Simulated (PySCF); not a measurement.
Vertical excitations of a molecule C₄H₈Si from TDA-PBE/def2-SVPD in PySCF, as energy in eV (oscillator strength): 5.34 (0.045), 5.38 (0.000), 5.97 (0.047), 6.10 (0.004), 6.47 (0.070), 6.54 (0.005), 6.72 (0.236), 6.92 (0.021), 6.98 (0.027), 7.07 (0.001). Lowest triplet (TDA): 4.23 eV. The structure is a stationary point at B3LYP-D3(BJ)/def2-SVP. One conformer was computed; it need not be the lowest.

Which molecule gave these data?
(A) C=C[SiH2]C=C
(B) C#CC[SiH2]C
(C) C=C1CC[SiH2]1
(D) CC=C=C[SiH3]

A, C=C[SiH2]C=C
